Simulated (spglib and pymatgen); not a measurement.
## BaSr₃: one structure

```yaml
crystal:
  lattice:
    - [0.00000, 4.87503, 4.87503]
    - [4.87503, 0.00000, 4.87503]
    - [4.87503, 4.87503, 0.00000]
  atoms:
    - { symbol: Ba, position: [0.00000, 0.00000, 0.00000] }
    - { symbol: Sr, position: [0.25000, 0.25000, 0.25000] }
    - { symbol: Sr, position: [0.75000, 0.75000, 0.75000] }
    - { symbol: Sr, position: [0.50000, 0.50000, 0.50000] }
```

### Question
Compute the reciprocal basis b1, b2, b3 (a_i·b_j = 2π δ_ij).

### Answer
rows in 1/Å:
```
-0.6444   0.6444   0.6444
 0.6444  -0.6444   0.6444
 0.6444   0.6444  -0.6444
```

Zone volume 1.070 Å⁻³.

### Question
How many irreducible k-points remain of a Γ-centred 6×6×6 mesh, with time reversal?

### Answer
16 of 216.

Coordinates from mp-1183324 of the Materials Project (computed, not measured). Worked out with spglib and pymatgen to 0.01 Å.
